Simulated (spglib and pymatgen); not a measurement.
# YCo5 in P6/mmm

Space group P6/mmm (No. 191); a = 4.928 Å, b = 4.928 Å, c = 3.961 Å, α = 90.00°, β = 90.00°, γ = 120.00°

```tsv
atom	site	symmetry	x	y	z
Y	1a	6/mmm	0.0000	0.0000	0.0000
Co	2c	-6m2	0.3333	0.6667	0.0000
Co	3g	mmm	0.5000	0.5000	0.5000
```

In a 2×2×2 supercell of the conventional cell, repeated periodically, the Y atom at (0.0000, 0.0000, 0.0000) of the first cell is removed; no atom relaxes.

### Question
What space group results, and how do the sites split?

### Answer
Hexagonal, point group 6/mmm (order 24, from 24), Pearson symbol hP47. Sites in one of the equivalent settings:

Space group P6/mmm (No. 191); a = b = 9.855 Å, c = 7.921 Å, α = β = 90.00°, γ = 120.00°

| atom | site | symmetry | x | y | z |
|---|---|---|---|---|---|
| Y | 1b | 6/mmm | 0.0000 | 0.0000 | 0.5000 |
| Y | 3f | mmm | 0.0000 | 0.5000 | 0.0000 |
| Y | 3g | mmm | 0.5000 | 0.5000 | 0.5000 |
| Co | 6l | mm2 | 0.1667 | 0.3333 | 0.0000 |
| Co | 6m | mm2 | 0.1667 | 0.3333 | 0.5000 |
| Co | 2c | -6m2 | 0.3333 | 0.6667 | 0.0000 |
| Co | 2d | -6m2 | 0.3333 | 0.6667 | 0.5000 |
| Co | 12n | ..m | 0.2500 | 0.2500 | 0.2500 |
| Co | 12o | .m. | 0.2500 | 0.5000 | 0.2500 |

Coordinates from mp-2827 of the Materials Project (computed, not measured). Worked out with spglib and pymatgen to 0.01 Å.
